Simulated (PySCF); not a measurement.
Gas-phase reaction: HOI + HI → I2 + H2O

Energies from PySCF, thermal terms from the rigid-rotor harmonic-oscillator model, ideal gas at 1 bar. † marks an energy on the PBE0/def2-TZVP geometry and frequencies; other levels use their own. MP2 and CCSD(T) freeze the core. All species are closed-shell singlets. B3LYP is the form with VWN-RPA correlation. I: scalar-relativistic def2 core potential, no spin-orbit coupling. MP2 isn't extrapolated to the basis-set limit; its ΔH°(298 K) is -140.2 kJ in def2-SVP and -140.4 kJ in def2-TZVPP. CCSD(T) isn't extrapolated to the basis-set limit; its ΔH°(298 K) is -133.5 kJ in def2-SVP and -130.1 kJ in def2-TZVPP. The harmonic model lacks anharmonicity and excited electronic states, which grow with temperature; levels with a mode under 35 cm⁻¹ are left out.

```tsv
level	ΔE electronic, kJ	ΔH°(298 K), kJ	ΔS°(298 K), J/K	ΔG°(1800 K), kJ
B3LYP/def2-TZVP†	-142	-131	-12	-106
BLYP/def2-TZVP†	-133	-121	-12	-97
CCSD(T)/def2-SVP†	-145	-134	-12	-109
HF/def2-TZVP†	-159	-148	-12	-124
MP2/def2-SVP†	-152	-140	-12	-116
MP2/def2-TZVPP†	-152	-140	-12	-116
PBE0/def2-QZVP†	-155	-143	-12	-119
PBE0/def2-TZVP	-151	-139	-12	-115
ωB97X-V/def2-TZVP†	-141	-130	-12	-106
```
ΔH° is lowest at HF/def2-TZVP† and highest at BLYP/def2-TZVP†. No reference value is set beside these.
